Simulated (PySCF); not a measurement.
Gas-phase reaction: AlI₃ + 2 AlH₃ = 3 AlI + 6 H

Energies from PySCF (xtb for GFN2), thermal terms from the rigid-rotor harmonic-oscillator model, ideal gas at 1 bar. † marks an energy on the PBE0/def2-TZVP geometry and frequencies; other levels use their own. MP2 and CCSD(T) freeze the core. Open shells (unrestricted): H (multiplicity 2); the rest are closed-shell singlets. GFN2 has no spin-polarisation term. I: scalar-relativistic def2 core potential, no spin-orbit coupling. AlH₃: computed as isolated molecules; such fragments, hydroxides, amides, oligomers or adducts are transient or little studied in the gas. MP2 isn't extrapolated to the basis-set limit; its ΔH°(298 K) is 1382.1 kJ in def2-SVP and 1437.8 kJ in def2-TZVPP. CCSD(T) isn't extrapolated to the basis-set limit; its ΔH°(298 K) is 1409.6 kJ in def2-SVP and 1472.1 kJ in def2-TZVPP. The harmonic model lacks anharmonicity and excited electronic states, which grow with temperature; levels with a mode under 35 cm⁻¹ are left out. Soft modes under 120 cm⁻¹ make the harmonic entropy rough for AlI₃.

| level | ΔE electronic, kJ | ΔH°(298 K), kJ | ΔS°(298 K), J/K | ΔG°(800 K), kJ |
|---|---|---|---|---|
| BLYP/def2-TZVP† | 1482 | 1409 | 643 | 879 |
| CCSD(T)/def2-SVP† | 1482 | 1410 | 643 | 879 |
| GFN2-xTB | 2320 | 2254 | 640 | 1726 |
| M06-2X/def2-TZVP† | 1483 | 1411 | 643 | 880 |
| MP2/def2-SVP† | 1455 | 1382 | 643 | 852 |
| PBE/def2-SVP | 1465 | 1395 | 641 | 866 |
| PBE0/def2-QZVP† | 1502 | 1430 | 643 | 900 |
| PBE0/def2-TZVP | 1497 | 1424 | 643 | 894 |
| r2SCAN/def2-TZVP† | 1567 | 1494 | 643 | 964 |
| ωB97X-V/def2-TZVP† | 1586 | 1514 | 643 | 984 |
ΔH° is lowest at MP2/def2-SVP† and highest at GFN2-xTB. No reference value is set beside these.
